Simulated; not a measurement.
**HfGe in Fm-3m**

Space group Fm-3m (No. 225); a = b = c = 5.439 Å, α = β = γ = 90.00°

| atom | site | symmetry | x | y | z |
|---|---|---|---|---|---|
| Ge | 4a | m-3m | 0.0000 | 0.0000 | 0.0000 |
| Hf | 4b | m-3m | 0.5000 | 0.5000 | 0.5000 |

Problem. Do the factor-group analysis of the Γ-point phonons.

Solution. Point group m-3m, 2 atoms in the primitive cell, 6 modes. Γ = 2T1u. Acoustic: T1u. IR active: T1u. Raman active: none. Silent: none. (Labels as in phonopy's character tables, standard setting.)

Relaxed structure: PBE, not spin-polarised, no dispersion term. These elements were put into this structure type; it need not be a real phase. By spglib and pymatgen, symprec 0.01 Å.
